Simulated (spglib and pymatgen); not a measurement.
**Ho2MgCu2 structure problem**

An unreduced description of a crystal follows.

```yaml
crystal:
  lattice:
    - [-0.09080, 8.37755, -0.55630]
    - [2.74610, -1.68213, -1.73387]
    - [-9.62876, -5.47402, -2.22425]
  atoms:
    - { symbol: Cu, position: [0.25294, 0.49303, 0.42342] }
    - { symbol: Cu, position: [0.49838, 0.23847, 0.92342] }
    - { symbol: Cu, position: [0.49838, 0.48391, 0.16886] }
    - { symbol: Cu, position: [0.74382, 0.22935, 0.66886] }
    - { symbol: Ho, position: [0.49838, 0.19118, 0.37613] }
    - { symbol: Ho, position: [0.83840, 0.37122, 0.21615] }
    - { symbol: Ho, position: [0.15836, 0.35116, 0.87613] }
    - { symbol: Ho, position: [0.49838, 0.53120, 0.71615] }
    - { symbol: Mg, position: [0.99838, 0.36119, 0.54614] }
    - { symbol: Mg, position: [0.99838, 0.86119, 0.04614] }
```

Question: What is the symmetry of this crystal? Give space group, standard cell and sites.

Answer: Tetragonal, point group 4/mmm, Pearson symbol tP10; the primitive cell holds 10 atoms. Sites, in one of the equivalent choices of origin:

Space group P4/mbm (No. 127); a = 7.5580 Å, b = 7.5580 Å, c = 3.6574 Å, α = 90.00°, β = 90.00°, γ = 90.00°

```csv
atom,site,symmetry,x,y,z
Ho,4h,m.2m,0.1700,0.3300,0.5000
Mg,2a,4/m..,0.0000,0.0000,0.0000
Cu,4g,m.2m,0.3773,0.1227,0.0000
```

Structure: Materials Project mp-1205563, relaxed with DFT. Analysis: spglib and pymatgen, 0.01 Å.
